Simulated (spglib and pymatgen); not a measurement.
A powder of TiNbB₄ is hexagonal.

Simulated powder pattern, Fe Kα, λ = 1.93735 Å (kinematic, ideal powder, no thermal factors, no anomalous dispersion; the 18 strongest lines at most, above 1 %, up to 2θ = 90°):

| 2θ (°) | I/Imax (%) |
|---|---|
| 16.97 | 27 |
| 34.33 | 31 |
| 42.72 | 71 |
| 46.28 | 17 |
| 52.54 | 2.4 |
| 55.91 | 100 |
| 69.95 | 4.8 |
| 72.34 | 9.0 |
| 78.22 | 22 |
| 80.76 | 3.5 |
| 87.82 | 20 |
| 88.29 | 16 |

### Question
What lattice and cell parameters give these lines?

### Answer
Centring P, a = 3.0711 Å, b = 3.0711 Å, c = 6.5653 Å, α = 90.00°, β = 90.00°, γ = 120.00°. Lines: 16.97° (0001), 34.33° (0002), 42.72° (1 0 -1 0), 46.28° (1 0 -1 1), 52.54° (0003), 55.91° (1 0 -1 2), 69.95° (1 0 -1 3), 72.34° (0004), 78.22° (1 1 -2 0), 80.76° (1 1 -2 1), 87.82° (1 0 -1 4), 88.29° (1 1 -2 2). The structure behind the pattern has space group P6/mmm (No. 191); the lines alone need not fix it.

Structure: Materials Project mp-1216692, relaxed with DFT. (spglib and pymatgen; tolerance 0.01 Å.)
